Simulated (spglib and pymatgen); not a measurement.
# KBr: a form to analyse

KBr: cubic, a = 4.0435 Å, b = 4.0435 Å, c = 4.0435 Å, α = 90.00°, β = 90.00°, γ = 90.00°.

Question: Compute d for (-1 3 1) and (102) and their interplanar angle.

Answer: d(-1 3 1) = 1.219 Å, d(102) = 1.808 Å, angle between normals 82.3°; both lie in the zone [2 1 -1].

Question: Compute d for (301) and (-1 1 2) and their interplanar angle.

Answer: d(301) = 1.279 Å, d(-1 1 2) = 1.651 Å, angle between normals 97.4°; both lie in the zone [-1 -7 3].

Question: Give the spacings of the planes (230) and (2 -2 3) and the angle between them.

Answer: d(230) = 1.121 Å, d(2 -2 3) = 0.981 Å, angle between normals 97.7°; both lie in the zone [9 -6 -10].

Coordinates from mp-570891 of the Materials Project (computed, not measured). (spglib and pymatgen; tolerance 0.01 Å.)
